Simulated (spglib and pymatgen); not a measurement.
HfCuSiAs in P4/nmm

```cif
data_As2Cu2Hf2Si2
_chemical_formula_sum 'Hf2 Si2 Cu2 As2'
_space_group_name_H-M_alt 'P4/nmm :1'
_space_group_IT_number 129
_space_group_name_Hall 'P 4ab 2ab -1ab'
_cell_length_a 3.65463
_cell_length_b 3.65463
_cell_length_c 9.57147
_cell_angle_alpha 90.000
_cell_angle_beta 90.000
_cell_angle_gamma 90.000
loop_
_space_group_symop_operation_xyz
  'x, y, z'
  '-y+1/2, x+1/2, z'
  '-x, -y, z'
  'y+1/2, -x+1/2, z'
  'x+1/2, -y+1/2, -z'
  '-y, -x, -z'
  '-x+1/2, y+1/2, -z'
  'y, x, -z'
  '-x+1/2, -y+1/2, -z'
  'y, -x, -z'
  'x+1/2, y+1/2, -z'
  '-y, x, -z'
  '-x, y, z'
  'y+1/2, x+1/2, z'
  'x, -y, z'
  '-y+1/2, -x+1/2, z'
loop_
_atom_site_label
_atom_site_type_symbol
_atom_site_symmetry_multiplicity
_atom_site_Wyckoff_symbol
_atom_site_fract_x
_atom_site_fract_y
_atom_site_fract_z
_atom_site_occupancy
Hf1 Hf 2 c 0.50000 0.00000 0.21998 1
Si1 Si 2 a 0.00000 0.00000 0.00000 1
Cu1 Cu 2 b 0.50000 0.50000 0.50000 1
As1 As 2 c 0.00000 0.50000 0.31851 1
```

Question: What layers does a cut along (001) meet, and what is the surface unit cell?

Answer: Surface mesh 3.655 Å × 3.655 Å, angle 90.0°, area 13.36 Å². The stacking repeats (up to a lateral shift) every 9.571 Å. Layers (atoms within 0.1 Å grouped), per mesh:

| layer | height (Å) | atoms | gap to next (Å) |
|---|---|---|---|
| 1 | 0.00 | Si2 | 2.11 |
| 2 | 2.11 | Hf | 0.94 |
| 3 | 3.05 | As | 1.74 |
| 4 | 4.79 | Cu2 | 1.74 |
| 5 | 6.52 | As | 0.94 |
| 6 | 7.47 | Hf | 2.11 |

Structure: Materials Project mp-1079332, relaxed with DFT. Worked out with spglib and pymatgen to 0.01 Å.
